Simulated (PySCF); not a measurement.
Gas-phase reaction: GeH₃F + Ge₂H₆ = HF + Ge₃H₈

Energies from PySCF, thermal terms from the rigid-rotor harmonic-oscillator model, ideal gas at 1 bar. † marks an energy on the PBE0/def2-TZVP geometry and frequencies; other levels use their own. MP2 and CCSD(T) freeze the core. All species are closed-shell singlets. B3LYP is the form with VWN-RPA correlation. Ge: all electrons, no relativistic terms. MP2 isn't extrapolated to the basis-set limit; its ΔH°(298 K) is 35.1 kJ in def2-SVP and 16.5 kJ in def2-TZVPP. CCSD(T) isn't extrapolated to the basis-set limit. The harmonic model lacks anharmonicity and excited electronic states, which grow with temperature; levels with a mode under 35 cm⁻¹ are left out. Internal rotation in Ge₂H₆, Ge₃H₈ is treated as a harmonic vibration of one conformer, which makes the entropy rough.

```json
[
 {"level": "B3LYP/def2-TZVP†", "ΔE electronic, kJ": "34", "ΔH°(298 K), kJ": "40", "ΔS°(298 K), J/K": "8", "ΔG°(800 K), kJ": "29"},
 {"level": "CCSD(T)/def2-SVP†", "ΔE electronic, kJ": "31", "ΔH°(298 K), kJ": "36", "ΔS°(298 K), J/K": "8", "ΔG°(800 K), kJ": "26"},
 {"level": "HF/def2-TZVP†", "ΔE electronic, kJ": "52", "ΔH°(298 K), kJ": "58", "ΔS°(298 K), J/K": "8", "ΔG°(800 K), kJ": "47"},
 {"level": "MP2/def2-TZVPP†", "ΔE electronic, kJ": "11", "ΔH°(298 K), kJ": "17", "ΔS°(298 K), J/K": "8", "ΔG°(800 K), kJ": "6"},
 {"level": "PBE/def2-SVP", "ΔE electronic, kJ": "36", "ΔH°(298 K), kJ": "41", "ΔS°(298 K), J/K": "10", "ΔG°(800 K), kJ": "30"},
 {"level": "PBE0/def2-QZVP†", "ΔE electronic, kJ": "14", "ΔH°(298 K), kJ": "19", "ΔS°(298 K), J/K": "8", "ΔG°(800 K), kJ": "8"},
 {"level": "PBE0/def2-SVP†", "ΔE electronic, kJ": "28", "ΔH°(298 K), kJ": "33", "ΔS°(298 K), J/K": "8", "ΔG°(800 K), kJ": "22"}
]
```
ΔH° is lowest at MP2/def2-TZVPP† and highest at HF/def2-TZVP†. No reference value is set beside these.
